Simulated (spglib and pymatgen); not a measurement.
A powder of NaErCu$_{2}$F$_{8}$ is tetragonal.

Simulated powder pattern, Cu Kα, λ = 1.54184 Å (kinematic, ideal powder, no thermal factors, no anomalous dispersion; the 18 strongest lines at most, above 1 %, up to 2θ = 90°):

| 2θ (°) | I/Imax (%) |
|---|---|
| 18.47 | 61 |
| 29.00 | 100 |
| 30.78 | 14 |
| 33.01 | 17 |
| 38.09 | 21 |
| 45.75 | 16 |
| 47.38 | 18 |
| 48.71 | 39 |
| 56.51 | 31 |
| 58.73 | 7.0 |
| 58.85 | 14 |
| 60.10 | 8.9 |
| 62.34 | 5.5 |
| 76.76 | 5.6 |
| 78.79 | 10 |
| 78.87 | 6.0 |
| 79.88 | 5.9 |
| 89.18 | 7.2 |

Question: Index the lines and give the lattice centring and cell parameters.

Answer: Centring I, a = 5.427 Å, b = 5.427 Å, c = 10.317 Å, α = 90.00°, β = 90.00°, γ = 90.00°. Lines: 18.47° (101), 29.00° (112), 30.78° (103), 33.01° (200), 38.09° (211), 45.75° (213), 47.38° (220), 48.71° (204), 56.51° (312), 58.73° (215), 58.85° (116), 60.10° (224), 62.34° (321), 76.76° (332), 78.79° (316), 78.87° (420), 79.88° (404), 89.18° (424). The structure behind the pattern has space group I422 (No. 97); the lines alone need not fix it.

The structure is the DFT-relaxed one (GGA, GGA+U or r2SCAN) of Materials Project entry mp-1210068. By spglib and pymatgen, symprec 0.01 Å.
